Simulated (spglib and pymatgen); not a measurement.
**Cu₂SiPbS₄ in P3₂21**

Space group P3₂21 (No. 154); a = b = 6.0801 Å, c = 15.2011 Å, α = β = 90.00°, γ = 120.00°

| atom | site | symmetry | x | y | z |
|---|---|---|---|---|---|
| Si | 3b | .2. | 0.2779 | 0.2779 | 0.5000 |
| Cu | 6c | 1 | 0.0911 | 0.6637 | 0.0904 |
| Pb | 3a | .2. | 0.4707 | 0.4707 | 0.0000 |
| S | 6c | 1 | 0.5215 | 0.0265 | 0.2783 |
| S | 6c | 1 | 0.0967 | 0.3271 | 0.1645 |

Q: Expand the sites to the full conventional cell.

A: 24 atoms, in fractional coordinates:

```
atom       x       y       z
----  ------  ------  ------
Si    0.0000  0.7221  0.8333
Si    0.2779  0.2779  0.5000
Si    0.7221  0.0000  0.1667
Cu    0.0911  0.6637  0.0904
Cu    0.3363  0.4274  0.7571
Cu    0.4274  0.3363  0.2429
Cu    0.5726  0.9089  0.4237
Cu    0.6637  0.0911  0.9096
Cu    0.9089  0.5726  0.5763
Pb    0.0000  0.5293  0.3333
Pb    0.4707  0.4707  0.0000
Pb    0.5293  0.0000  0.6667
S     0.0265  0.5215  0.7217
S     0.4785  0.5050  0.3884
S     0.4950  0.9735  0.0550
S     0.5050  0.4785  0.6116
S     0.5215  0.0265  0.2783
S     0.9735  0.4950  0.9450
S     0.0967  0.3271  0.1645
S     0.2304  0.9033  0.4978
S     0.3271  0.0967  0.8355
S     0.6729  0.7696  0.8312
S     0.7696  0.6729  0.1688
S     0.9033  0.2304  0.5022
```

Structure: Materials Project mp-555818, relaxed with DFT. By spglib and pymatgen, symprec 0.01 Å.
